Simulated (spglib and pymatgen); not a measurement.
Ho₂Sc₃Si₄: one structure

The cell below is in an arbitrary setting: basis, origin, orientation and order of atoms are not standard.

```cif
data_Ho8Sc12Si16
_chemical_formula_sum 'Ho8 Sc12 Si16'
_space_group_name_H-M_alt 'P 1'
_space_group_IT_number 1
_cell_length_a 10.21702
_cell_length_b 15.62933
_cell_length_c 17.28421
_cell_angle_alpha 25.277
_cell_angle_beta 91.476
_cell_angle_gamma 71.783
loop_
_space_group_symop_operation_xyz
  'x, y, z'
loop_
_atom_site_label
_atom_site_type_symbol
_atom_site_fract_x
_atom_site_fract_y
_atom_site_fract_z
_atom_site_occupancy
Ho1 Ho 0.37495 0.37185 0.25531 1
Ho2 Ho 0.87495 0.01901 0.60815 1
Ho3 Ho 0.68063 0.76049 0.56099 1
Ho4 Ho 0.65727 0.78385 0.03763 1
Ho5 Ho 0.35159 0.39521 0.73195 1
Ho6 Ho 0.85159 0.04237 0.08479 1
Ho7 Ho 0.15727 0.43101 0.39047 1
Ho8 Ho 0.18063 0.40765 0.91383 1
Sc1 Sc 0.35348 0.56077 0.91355 1
Sc2 Sc 0.72166 0.64343 0.45529 1
Sc3 Sc 0.31056 0.80573 0.54419 1
Sc4 Sc 0.81056 0.15943 0.19049 1
Sc5 Sc 0.22166 0.99713 0.10159 1
Sc6 Sc 0.06176 0.30333 0.29539 1
Sc7 Sc 0.17874 0.24209 0.73223 1
Sc8 Sc 0.85348 0.56735 0.90697 1
Sc9 Sc 0.56176 0.65703 0.94169 1
Sc10 Sc 0.97046 0.14583 0.70409 1
Sc11 Sc 0.67874 0.23551 0.73881 1
Sc12 Sc 0.47046 0.49953 0.35039 1
Si1 Si 0.56894 0.17192 0.09111 1
Si2 Si 0.46328 0.70016 0.48545 1
Si3 Si 0.48270 0.82073 0.65359 1
Si4 Si 0.88586 0.85500 0.90803 1
Si5 Si 0.54952 0.75391 0.22041 1
Si6 Si 0.23061 0.31550 0.15882 1
Si7 Si 0.38586 0.78578 0.97725 1
Si8 Si 0.96328 0.63094 0.55467 1
Si9 Si 0.14636 0.01708 0.66853 1
Si10 Si 0.30161 0.48736 0.48696 1
Si11 Si 0.98270 0.04895 0.42537 1
Si12 Si 0.04952 0.98213 0.99219 1
Si13 Si 0.73061 0.05836 0.41596 1
Si14 Si 0.06894 0.10270 0.16033 1
Si15 Si 0.80161 0.74450 0.22982 1
Si16 Si 0.64636 0.94786 0.73775 1
```

Q: Find the space group, the conventional cell and the occupied Wyckoff positions.

A: Orthorhombic, point group mmm, Pearson symbol oP36; the primitive cell holds 36 atoms. Sites, in one of the equivalent choices of origin:

Space group Pnma (No. 62); a = 7.0654 Å, b = 13.9412 Å, c = 7.3802 Å, α = β = γ = 90.00°

| atom | site | symmetry | x | y | z |
|---|---|---|---|---|---|
| Ho | 8d | 1 | 0.4883 | 0.0972 | 0.3236 |
| Sc | 4c | .m. | 0.1626 | 0.2500 | 0.4967 |
| Sc | 8d | 1 | 0.1701 | 0.6256 | 0.3232 |
| Si | 4c | .m. | 0.0334 | 0.2500 | 0.8859 |
| Si | 4c | .m. | 0.2855 | 0.2500 | 0.1286 |
| Si | 8d | 1 | 0.1585 | 0.0387 | 0.5346 |

Coordinates from mp-1212379 of the Materials Project (computed, not measured). Analysis: spglib and pymatgen, 0.01 Å.
